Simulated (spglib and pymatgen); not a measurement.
## LaTeCl in Pnma

```cif
data_Cl4La4Te4
_chemical_formula_sum 'La4 Te4 Cl4'
_space_group_name_H-M_alt 'Pnma'
_space_group_IT_number 62
_space_group_name_Hall '-P 2ac 2n'
_cell_length_a 8.00043
_cell_length_b 4.53795
_cell_length_c 9.46709
_cell_angle_alpha 90.000
_cell_angle_beta 90.000
_cell_angle_gamma 90.000
loop_
_atom_site_label
_atom_site_type_symbol
_atom_site_symmetry_multiplicity
_atom_site_Wyckoff_symbol
_atom_site_fract_x
_atom_site_fract_y
_atom_site_fract_z
_atom_site_occupancy
La1 La 4 c 0.23781 0.25000 0.63123 1
Te1 Te 4 c 0.46215 0.25000 0.33147 1
Cl1 Cl 4 c 0.13479 0.75000 0.44069 1
```

Problem. Describe the stacking of atomic layers parallel to (001) and the surface mesh of an ideal cut.

Solution. Surface mesh 4.538 Å × 8.000 Å, angle 90.0°, area 36.31 Å². The stacking repeats (up to a lateral shift) every 9.467 Å. Layers (atoms within 0.1 Å grouped), per mesh:

```
layer  height (Å)  atoms  formal charge  gap to next (Å)
-----  ----------  -----  -------------  ---------------
1            0.00     Te             -2             0.35
2            0.35     La             +3             0.68
3            1.03     Cl             -1             1.12
4            2.16     Cl             -1             0.68
5            2.84     La             +3             0.35
6            3.19     Te             -2             1.54
7            4.73     Te             -2             0.35
8            5.09     La             +3             0.68
9            5.77     Cl             -1             1.12
10           6.89     Cl             -1             0.68
11           7.57     La             +3             0.35
12           7.92     Te             -2             1.54
```

With formal charges La +3, Te -2, Cl -1: the layers are charged, but a repeat unit that starts at layer 1 has no dipole, Tasker type II (non-polar for that cut).

Coordinates from mp-1103189 of the Materials Project (computed, not measured). Worked out with spglib and pymatgen to 0.01 Å.
